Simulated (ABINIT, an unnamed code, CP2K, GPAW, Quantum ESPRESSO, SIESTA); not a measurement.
**Nb2CS (P1, 8 atoms in the cell) computed with different codes at matched settings**

Self-consistent single point.

```
CELL_PARAMETERS angstrom
      3.34360     0.00000     0.00000
     -1.67180     2.89564     0.00000
      0.00000     0.00000    11.58094
ATOMIC_POSITIONS crystal
  Nb 0.65583 0.33980 0.91067
  Nb 0.32728 0.68051 0.09625
  Nb 0.33261 0.66052 0.40642
  Nb 0.65711 0.32986 0.59613
  C  0.00904 0.01678 0.99373
  C  0.02013 0.98942 0.49783
  S  0.34124 0.66209 0.74729
  S  0.65677 0.32102 0.25169
```

All programs got the same cell, k-point mesh and kind of occupations (in the unnamed code's words: kpoints.mp_grid.grid = 5 5 2; scf.occupations.method = fermi_dirac; scf.occupations.width = 0.0037 Ry); potentials, basis and cutoffs are each program's usual ones.

```
code                                                                                                                                 model  pressure (GPa)  largest force (eV/Å)  k-points       cutoff
----------------  ------------------------------------------------------------------------------------------------------------------------  --------------  --------------------  --------  -----------
SIESTA            LDA PW92, numerical atomic orbitals DZP, PseudoDojo LDA standard norm-conserving potentials (rewritten from UPF to PSML)           -9.70                 1.548        28  grid 400 Ry
unnamed                                                                                                LDA (PW92), PAW files made with PBE          -11.18                 1.501        26      30.9 Ry
CP2K                                                  LDA (Pade form), GPW, DZVP-MOLOPT-SR-GTH basis, GTH-PADE potentials (GTH_POTENTIALS)          -14.16                 1.407        26  grid 500 Ry
Quantum ESPRESSO                                                                       LDA (PZ), GBRV 1.5 ultrasoft (LDA) pseudopotentials          -11.30                 1.504        26        40 Ry
ABINIT                                                     LDA (PW92), norm-conserving pseudopotentials (PseudoDojo nc-sr-04 LDA standard)          -10.91                 1.516        26        41 Ha
GPAW                                                                         LDA (Perdew-Wang 92), GPAW PAW datasets LDA (gpaw-data 1.0.1)               –                 1.459        26       900 eV
```

Size of the force on each atom (eV/Å): Sizes of forces hide their directions.

| code | Nb1 | Nb2 | Nb3 | Nb4 | C5 | C6 | S7 | S8 |
|---|---|---|---|---|---|---|---|---|
| SIESTA | 1.518 | 0.712 | 0.776 | 0.993 | 1.333 | 1.548 | 0.394 | 0.537 |
| unnamed code | 1.222 | 0.529 | 0.671 | 0.966 | 1.283 | 1.501 | 0.380 | 0.505 |
| CP2K | 0.851 | 0.447 | 0.706 | 0.995 | 1.196 | 1.407 | 0.360 | 0.507 |
| Quantum ESPRESSO | 1.225 | 0.529 | 0.673 | 0.968 | 1.286 | 1.504 | 0.381 | 0.504 |
| ABINIT | 1.256 | 0.544 | 0.683 | 0.971 | 1.296 | 1.516 | 0.380 | 0.505 |
| GPAW | 1.090 | 0.479 | 0.647 | 0.956 | 1.245 | 1.459 | 0.369 | 0.502 |

A dash marks a value that a program does not give, or that is left out as unsure.

The spread over the programs that give each value: pressure within 4.46 GPa; largest force within 0.141 eV/Å.

The starting cell comes from a database of computed structures (which also holds hypothetical and non-ambient phases and stackings), without a prior relaxation at this level. Its atoms were displaced at random from the sites of space group no. 194. On the unnamed code's run: Spin polarisation is off. In the base run, with a pressure of about -11 GPa the cell is away from its equilibrium volume at this level. In the base run, forces exceed 1 eV/Å. Without a gap this mesh is coarse (it stands for a supercell whose shortest vector is 17 Å).

Task: Why do the programs differ, and what cannot be compared?

Result: Differences of this kind can come from the potentials, where these differ, and from what each basis and cutoff leave unconverged. The zero of total energies and Fermi levels follows the potentials and each program's conventions, so they are not compared here. SIESTA and CP2K use small atom-centred bases, whose incompleteness enters pressures, forces and empty levels differently from a plane-wave cutoff. The unnamed code's pressure is given at a fixed set of plane waves, as the other plane-wave codes print theirs; with its correction for the finite basis it is -11.10 GPa. The unnamed code's smearing width was typed in Ry to four decimals, so it matches the others to a few per cent. The pressure of GPAW is left out: its cutoff lies under the one at which its stress was checked. The same LDA comes in different parametrisations, which differ slightly. The programs reduce the same mesh by symmetry to different extents, which changes the work and not the result. In the pressure, SIESTA (by 1.49) and CP2K (by 2.98) lie more than 1 GPa from the median of the plane-wave programs. In the force vectors, SIESTA (by 0.317), CP2K (by 0.418) and GPAW (by 0.142) lie more than 0.08 eV/Å from the median of the plane-wave programs.

The shared mesh is coarse (it stands for a supercell whose shortest vector is 17 Å), so the values are not converged in it.

Left out of this page: FLEUR (stopped by limits of time or memory).

The unnamed code is a program for electronic structure.

Keys are those of the unnamed code.
